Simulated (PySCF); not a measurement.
Gas-phase reaction: 3 C₄H₈ (trans-2-butene) = 4 C₃H₆ (propylene)

Energies from PySCF, thermal terms from the rigid-rotor harmonic-oscillator model, ideal gas at 1 bar. 'Table' is the NASA 1993 thermochemical table (part measured, part estimated). † marks an energy on the PBE0/def2-TZVP geometry and frequencies; other levels use their own. MP2 and CCSD(T) freeze the core. 6-31G* has spherical d functions here. All species are closed-shell singlets. MP2 isn't extrapolated to the basis-set limit; its ΔH°(298 K) is 138.3 kJ in def2-SVP and 125.5 kJ in def2-TZVPP. CCSD(T) isn't extrapolated to the basis-set limit. The harmonic model lacks anharmonicity and excited electronic states, which grow with temperature; levels with a mode under 35 cm⁻¹ are left out. Internal rotation in C₄H₈ (trans-2-butene), C₃H₆ (propylene) is treated as a harmonic vibration of one conformer, which makes the entropy rough. The table's entry may be an old estimate for C₄H₈ (trans-2-butene) (not checked at source).

log10 K (1 bar standard state):

```tsv
T (K)	table	BLYP/def2-TZVP†	CCSD(T)/def2-SVP†	HF/6-31G*	MP2/def2-TZVPP†	ωB97X-V/def2-TZVP†
600	-0.5	2.3	-1.3	0.2	-1.5	-1.5
1000	3.3	5.1	2.9	3.8	2.8	2.7
1800	5.8	6.7	5.5	6.1	5.5	5.4
2000	6.1	6.9	5.8	6.3	5.8	5.7
2500	6.6	7.2	6.3	6.7	6.3	6.3
```
Ten kJ in ΔG° is worth 0.87 decades in K at 600 K and 0.21 at 2500 K.
